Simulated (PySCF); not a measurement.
Gas-phase reaction: Al + 2 H₂ + NH₂ ⇌ AlH₃.NH₃

Energies from PySCF (xtb for GFN2), thermal terms from the rigid-rotor harmonic-oscillator model, ideal gas at 1 bar. † marks an energy on the PBE0/def2-TZVP geometry and frequencies; other levels use their own. MP2 freezes the core. Open shells (unrestricted): Al (multiplicity 2, electronic degeneracy 6), NH₂ (multiplicity 2); the rest are closed-shell singlets. GFN2 has no spin-polarisation term. Spin-orbit splitting is ignored; it lowers the true energy and changes the entropy of Al. Adducts (AlH₃.NH₃) have no counterpoise correction, and HF, PBE, BLYP, B3LYP and PBE0 lack dispersion. AlH₃.NH₃: computed as isolated molecules; such fragments, hydroxides, amides, oligomers or adducts are transient or little studied in the gas. MP2 isn't extrapolated to the basis-set limit; its ΔH°(298 K) is -576.5 kJ in def2-SVP and -564.7 kJ in def2-TZVPP. The harmonic model lacks anharmonicity and excited electronic states, which grow with temperature; levels with a mode under 35 cm⁻¹ are left out.

ΔH° and ΔS° at 298 K: GFN2-xTB -966 kJ, -341 J/K; HF/def2-TZVP† -430 kJ, -350 J/K; M06-2X/def2-TZVP† -547 kJ, -350 J/K; MP2/def2-SVP† -577 kJ, -350 J/K; PBE0/def2-TZVP -546 kJ, -350 J/K.

Problem. With the heat capacities included, give log10 K (1 bar) at 500, 600, 1200, 1400, 1600 K from GFN2-xTB, HF/def2-TZVP†, M06-2X/def2-TZVP†, MP2/def2-SVP†, PBE0/def2-TZVP.

Solution. 
```tsv
T (K)	GFN2-xTB	HF/def2-TZVP†	M06-2X/def2-TZVP†	MP2/def2-SVP†	PBE0/def2-TZVP
500	83.0	26.5	38.7	41.8	38.6
600	66.1	18.9	29.1	31.6	29.0
1200	24.0	0.0	5.1	6.4	5.0
1400	18.1	-2.6	1.7	2.8	1.7
1600	13.6	-4.6	-0.8	0.2	-0.8
```
